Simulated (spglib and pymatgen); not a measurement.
```cif
data_Ag4Gd4O32W8
_chemical_formula_sum 'Gd4 Ag4 W8 O32'
_space_group_name_H-M_alt 'C2/m'
_space_group_IT_number 12
_space_group_name_Hall '-C 2y'
_cell_length_a 10.16961
_cell_length_b 10.91080
_cell_length_c 7.38150
_cell_angle_alpha 90.000
_cell_angle_beta 127.314
_cell_angle_gamma 90.000
loop_
_atom_site_label
_atom_site_type_symbol
_atom_site_symmetry_multiplicity
_atom_site_Wyckoff_symbol
_atom_site_fract_x
_atom_site_fract_y
_atom_site_fract_z
_atom_site_occupancy
Gd1 Gd 4 g 0.00000 0.30040 0.00000 1
Ag1 Ag 4 i 0.31490 0.00000 0.48240 1
W1 W 4 i 0.28840 0.50000 0.03300 1
W2 W 4 h 0.50000 0.33660 0.50000 1
O1 O 8 j 0.27380 0.37530 0.24370 1
O2 O 8 j 0.04880 0.26580 0.35450 1
O3 O 8 j 0.17180 0.12900 0.08530 1
O4 O 4 i 0.02150 0.00000 0.34240 1
O5 O 4 i 0.44290 0.00000 0.13690 1
```

Treat the ions as point charges Gd +3, Ag +1, W +6, O -2: what are the Madelung potentials and the lattice sum per formula unit?

Ewald energy -608.33 eV per GdAg(WO4)2 (-58695 kJ/mol). Potentials: Gd (4g) -33.12 V, Ag (4i) -14.78 V, W (4i) -57.36 V, W (4h) -57.05 V, O (8j at 0.274, 0.375, 0.244) 28.54 V, O (8j at 0.049, 0.266, 0.354) 23.68 V, O (8j at 0.172, 0.129, 0.085) 24.55 V, O (4i at 0.021, 0.000, 0.342) 31.86 V, O (4i at 0.443, 0.000, 0.137) 22.64 V (zero of potential: the cell average). This is the point-charge term alone, without repulsion, polarisation or covalency.

Coordinates from mp-1212867 of the Materials Project (computed, not measured). By spglib and pymatgen, symprec 0.01 Å.
